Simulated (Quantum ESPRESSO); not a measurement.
Output of a Quantum ESPRESSO run (abridged):

```
     file Te.pbe-n-rrkjus_psl.1.0.0.UPF: wavefunction(s)  5S renormalized
     file Pb.pbe-dn-rrkjus_psl.1.0.0.UPF: wavefunction(s)  6S 5D renormalized
     Message from routine setup:
     using ibrav=0 with symmetry is DISCOURAGED, use correct ibrav instead
     G-vector sticks info
     --------------------
     sticks:   dense  smooth     PW     G-vecs:    dense   smooth      PW
     Sum        1675    1135    313                45671    24933    3719

     bravais-lattice index     =            0
     lattice parameter (alat)  =       8.6062  a.u.
     unit-cell volume          =     450.7333 (a.u.)^3
     number of atoms/cell      =            2
     number of atomic types    =            2
     number of electrons       =        20.00
     number of Kohn-Sham states=           14
     kinetic-energy cutoff     =      55.0000  Ry
     charge density cutoff     =     330.0000  Ry
     scf convergence threshold =      1.0E-10
     mixing beta               =       0.7000
     number of iterations used =            8  plain     mixing
     Exchange-correlation= PBE
                           (   1   4   3   4   0   0   0)

     crystal axes: (cart. coord. in units of alat)
               a(1) = (   0.000000   0.707107   0.707107 )
               a(2) = (   0.707107   0.000000   0.707107 )
               a(3) = (   0.707107   0.707107   0.000000 )

     reciprocal axes: (cart. coord. in units 2 pi/alat)
               b(1) = ( -0.707107  0.707107  0.707107 )
               b(2) = (  0.707107 -0.707107  0.707107 )
               b(3) = (  0.707107  0.707107 -0.707107 )

     ./Te.pbe-n-rrkjus_psl.1.0.0.UPF
     Pseudo is Ultrasoft + core correction, Zval =  6.0
     Using radial grid of 1245 points,  6 beta functions with:
     Q(r) pseudized with 0 coefficients

     ./Pb.pbe-dn-rrkjus_psl.1.0.0.UPF
     Pseudo is Ultrasoft + core correction, Zval = 14.0
     Using radial grid of 1281 points,  6 beta functions with:
     Q(r) pseudized with 0 coefficients

     atomic species   valence    mass     pseudopotential
     Te                6.00   127.60000     Te( 1.00)
     Pb               14.00   207.20000     Pb( 1.00)

      8 Sym. Ops. (no inversion) found

   Cartesian axes

     site n.     atom                  positions (alat units)
         1        Te     tau(   1) = (   0.7071068   0.7071068   0.7180853  )
         2        Pb     tau(   2) = (   0.0000000   0.0000000   0.0000000  )

     number of k points=     6  Fermi-Dirac smearing, width (Ry)=  0.0037
                       cart. coord. in units 2pi/alat
        k(    1) = (   0.0000000   0.0000000   0.0000000), wk =   0.0740741
        k(    2) = (   0.2357023   0.2357023  -0.2357023), wk =   0.5925926
        k(    3) = (   0.4714045   0.0000000   0.0000000), wk =   0.2962963
        k(    4) = (  -0.0000000  -0.4714045   0.4714045), wk =   0.5925926
        k(    5) = (   0.0000000   0.0000000   0.4714045), wk =   0.1481481
        k(    6) = (   0.4714045   0.4714045   0.0000000), wk =   0.2962963

     Dense  grid:    45671 G-vectors     FFT dimensions: (  50,  50,  50)

     Smooth grid:    24933 G-vectors     FFT dimensions: (  45,  45,  45)

     Initial potential from superposition of free atoms

     starting charge      19.9975, renormalised to      20.0000

     Self-consistent Calculation

     iteration #  1     ecut=    55.00 Ry     beta= 0.70
     Davidson diagonalization with overlap
     ethr =  1.00E-02,  avg # of iterations =  4.5

     Threshold (ethr) on eigenvalues was too large:
     Diagonalizing with lowered threshold

     Davidson diagonalization with overlap
     ethr =  1.70E-04,  avg # of iterations =  3.5

     total energy              =    -163.99931013 Ry
     estimated scf accuracy    <       0.03255666 Ry

     iteration #  2     ecut=    55.00 Ry     beta= 0.70
     Davidson diagonalization with overlap
     ethr =  1.63E-04,  avg # of iterations =  2.0

     total energy              =    -164.00775377 Ry
     estimated scf accuracy    <       0.01542637 Ry

     iteration #  3     ecut=    55.00 Ry     beta= 0.70
     Davidson diagonalization with overlap
     ethr =  7.71E-05,  avg # of iterations =  2.0

     total energy              =    -164.01130313 Ry
     estimated scf accuracy    <       0.00019122 Ry

   [... 4 blocks of this kind left out ...]

     iteration #  8     ecut=    55.00 Ry     beta= 0.70
     Davidson diagonalization with overlap
     ethr =  4.43E-11,  avg # of iterations =  3.0

     total energy              =    -164.01135621 Ry
     estimated scf accuracy    <          2.7E-10 Ry

     iteration #  9     ecut=    55.00 Ry     beta= 0.70
     Davidson diagonalization with overlap
     ethr =  1.35E-12,  avg # of iterations =  2.5

     End of self-consistent calculation

          k = 0.0000 0.0000 0.0000 (  3119 PWs)   bands (ev):

    -9.1573  -9.1571  -9.1475  -9.1474  -9.1474  -4.5434   1.9992   6.1836
     6.1899   6.1899  11.6769  11.6769  11.6958  13.3666

          k = 0.2357 0.2357-0.2357 (  3100 PWs)   bands (ev):

    -9.1685  -9.1682  -9.1454  -9.1340  -9.1339  -3.6496  -0.1838   6.4628
     6.4703   7.1806   9.0273   9.4017   9.4130  14.2177

   [... 4 blocks of this kind left out ...]

     the Fermi energy is     8.1037 ev

!    total energy              =    -164.01135621 Ry
     estimated scf accuracy    <          6.5E-11 Ry
     smearing contrib. (-TS)   =      -0.00000000 Ry
     internal energy E=F+TS    =    -164.01135621 Ry

     The total energy is F=E-TS. E is the sum of the following terms:
     one-electron contribution =     -48.05761306 Ry
     hartree contribution      =      35.65262450 Ry
     xc contribution           =     -49.17621084 Ry
     ewald contribution        =    -102.43015681 Ry

     convergence has been achieved in   9 iterations

     Forces acting on atoms (cartesian axes, Ry/au):

     atom    1 type  1   force =     0.00000000    0.00000000   -0.00018365
     atom    2 type  2   force =     0.00000000    0.00000000    0.00018365

     Total force =     0.000260     Total SCF correction =     0.000008

          total   stress  (Ry/bohr**3)                   (kbar)     P=       20.77
   0.00013833   0.00000000   0.00000000           20.35        0.00        0.00
   0.00000000   0.00013833   0.00000000            0.00       20.35        0.00
   0.00000000   0.00000000   0.00014683            0.00        0.00       21.60

   JOB DONE.
```

Problem. Reconstruct the input of this run.

Solution. Other spellings and defaults could give the same log, and not every line can be read from it. The input that was run (DFT, PBE, plane waves, PSlibrary ultrasoft (PBE) pseudopotentials):

```fortran
&control
   calculation = 'scf'
   prefix = 'run'
   outdir = './tmp/'
   pseudo_dir = './'
   tprnfor = .true.
   tstress = .true.
/
&system
   ibrav = 0
   celldm(1) = 8.60620220
   nat = 2
   ntyp = 2
   ecutwfc = 55
   ecutrho = 330
   occupations = 'smearing'
   smearing = 'fd'
   degauss = 0.0036749
/
&electrons
   conv_thr = 1e-10
/
ATOMIC_SPECIES
Te   127.6000  Te.pbe-n-rrkjus_psl.1.0.0.UPF
Pb   207.2000  Pb.pbe-dn-rrkjus_psl.1.0.0.UPF
ATOMIC_POSITIONS crystal
Te    0.50776300    0.50776300    0.49223700
Pb    0.00000000    0.00000000    0.00000000
K_POINTS automatic
3 3 3  0 0 0
CELL_PARAMETERS alat
   0.00000000     0.70710678     0.70710678
   0.70710678     0.00000000     0.70710678
   0.70710678     0.70710678     0.00000000
```

The starting cell has typed, rounded lattice constants, without a prior relaxation at this level. Its lattice was rescaled by up to half a per cent. One atom was moved a little off its site on purpose.
